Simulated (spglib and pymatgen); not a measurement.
TaBe12 in I4/mmm

Space group I4/mmm (No. 139); a = 7.3063 Å, b = 7.3063 Å, c = 4.2085 Å, α = 90.00°, β = 90.00°, γ = 90.00°

```csv
atom,site,symmetry,x,y,z
Ta,2a,4/mmm,0.0000,0.0000,0.0000
Be,8i,m2m.,0.0000,0.3518,0.0000
Be,8f,..2/m,0.2500,0.2500,0.2500
Be,8j,m2m.,0.0000,0.2153,0.5000
```

Question: What layers does a cut along (001) meet, and what is the surface unit cell?

Answer: Surface mesh 7.306 Å × 7.306 Å, angle 90.0°, area 53.38 Å². The stacking repeats (up to a lateral shift) every 2.104 Å. Layers (atoms within 0.1 Å grouped), per mesh:

| layer | height (Å) | atoms | gap to next (Å) |
|---|---|---|---|
| 1 | 0.00 | Be4 | 1.05 |
| 2 | 1.05 | Be8 Ta | 1.05 |

Structure: Materials Project mp-567842, relaxed with DFT. By spglib and pymatgen, symprec 0.01 Å.
